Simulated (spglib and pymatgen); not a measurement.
Space group P6/mmm (No. 191); a = 5.6116 Å, b = 5.6116 Å, c = 2.9370 Å, α = 90.00°, β = 90.00°, γ = 120.00°

| atom | site | symmetry | x | y | z |
|---|---|---|---|---|---|
| Eu | 1a | 6/mmm | 0.0000 | 0.0000 | 0.0000 |
| B | 2c | -6m2 | 0.3333 | 0.6667 | 0.0000 |
| Rh | 3g | mmm | 0.5000 | 0.5000 | 0.5000 |

Task: List the strongest reflections for Cu Kα radiation (λ = 1.54184 Å).

Result: Simulated powder pattern, Cu Kα, λ = 1.54184 Å (kinematic, ideal powder, no thermal factors, no anomalous dispersion; the 30 strongest lines at most, above 1 %, up to 2θ = 90°):

```json
[
 {"2θ (°)": "18.25", "d (Å)": "4.860", "I/Imax (%)": "2.9", "hkl": "(1 0 -1 0)"},
 {"2θ (°)": "30.44", "d (Å)": "2.937", "I/Imax (%)": "6.0", "hkl": "(0001)"},
 {"2θ (°)": "31.90", "d (Å)": "2.806", "I/Imax (%)": "2.7", "hkl": "(1 1 -2 0)"},
 {"2θ (°)": "35.72", "d (Å)": "2.514", "I/Imax (%)": "65", "hkl": "(1 0 -1 1)"},
 {"2θ (°)": "36.99", "d (Å)": "2.430", "I/Imax (%)": "100", "hkl": "(2 0 -2 0)"},
 {"2θ (°)": "44.67", "d (Å)": "2.029", "I/Imax (%)": "41", "hkl": "(1 1 -2 1)"},
 {"2θ (°)": "48.63", "d (Å)": "1.872", "I/Imax (%)": "12", "hkl": "(2 0 -2 1)"},
 {"2θ (°)": "59.34", "d (Å)": "1.557", "I/Imax (%)": "29", "hkl": "(2 1 -3 1)"},
 {"2θ (°)": "63.33", "d (Å)": "1.468", "I/Imax (%)": "7.2", "hkl": "(0002)"},
 {"2θ (°)": "65.84", "d (Å)": "1.418", "I/Imax (%)": "12", "hkl": "(3 0 -3 1)"},
 {"2θ (°)": "66.67", "d (Å)": "1.403", "I/Imax (%)": "18", "hkl": "(2 2 -4 0)"},
 {"2θ (°)": "75.03", "d (Å)": "1.266", "I/Imax (%)": "2.3", "hkl": "(2 2 -4 1)"},
 {"2θ (°)": "75.67", "d (Å)": "1.257", "I/Imax (%)": "23", "hkl": "(2 0 -2 2)"},
 {"2θ (°)": "78.00", "d (Å)": "1.225", "I/Imax (%)": "13", "hkl": "(3 1 -4 1)"},
 {"2θ (°)": "78.77", "d (Å)": "1.215", "I/Imax (%)": "11", "hkl": "(4 0 -4 0)"},
 {"2θ (°)": "86.73", "d (Å)": "1.123", "I/Imax (%)": "2.1", "hkl": "(4 0 -4 1)"}
]
```

Structure: Materials Project mp-21127, relaxed with DFT. (spglib and pymatgen; tolerance 0.01 Å.)
